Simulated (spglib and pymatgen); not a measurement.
Space group Ibam (No. 72); a = 7.8064 Å, b = 14.9008 Å, c = 6.9856 Å, α = β = γ = 90.00°

```tsv
atom	site	symmetry	x	y	z
Cs	8j	..m	0.3370	0.3531	0.0000
Sn	4b	222	0.0000	0.5000	0.2500
As	8j	..m	0.3256	0.0974	0.0000
```

Q: List the spots of the zero-order Laue zone for the beam along [210].

A: one of each Friedel pair, out to 0.68 1/Å (kinematic intensities, thin crystal, no double diffraction; above 0.5 % of the strongest):

```json
[
 {"hkl": "1 -2 1", "g (1/Å)": "0.234", "d (Å)": "4.267", "I (%)": "9.8"},
 {"hkl": "1 -2 -1", "g (1/Å)": "0.234", "d (Å)": "4.267", "I (%)": "9.8"},
 {"hkl": "002", "g (1/Å)": "0.286", "d (Å)": "3.493", "I (%)": "100"},
 {"hkl": "2 -4 0", "g (1/Å)": "0.371", "d (Å)": "2.695", "I (%)": "61"},
 {"hkl": "1 -2 3", "g (1/Å)": "0.468", "d (Å)": "2.138", "I (%)": "3.5"},
 {"hkl": "1 -2 -3", "g (1/Å)": "0.468", "d (Å)": "2.138", "I (%)": "3.5"},
 {"hkl": "2 -4 2", "g (1/Å)": "0.469", "d (Å)": "2.134", "I (%)": "1.7"},
 {"hkl": "2 -4 -2", "g (1/Å)": "0.469", "d (Å)": "2.134", "I (%)": "1.7"},
 {"hkl": "004", "g (1/Å)": "0.573", "d (Å)": "1.746", "I (%)": "96"},
 {"hkl": "2 -4 4", "g (1/Å)": "0.682", "d (Å)": "1.466", "I (%)": "19"},
 {"hkl": "2 -4 -4", "g (1/Å)": "0.682", "d (Å)": "1.466", "I (%)": "19"}
]
```

Coordinates from mp-8934 of the Materials Project (computed, not measured). (spglib and pymatgen; tolerance 0.01 Å.)
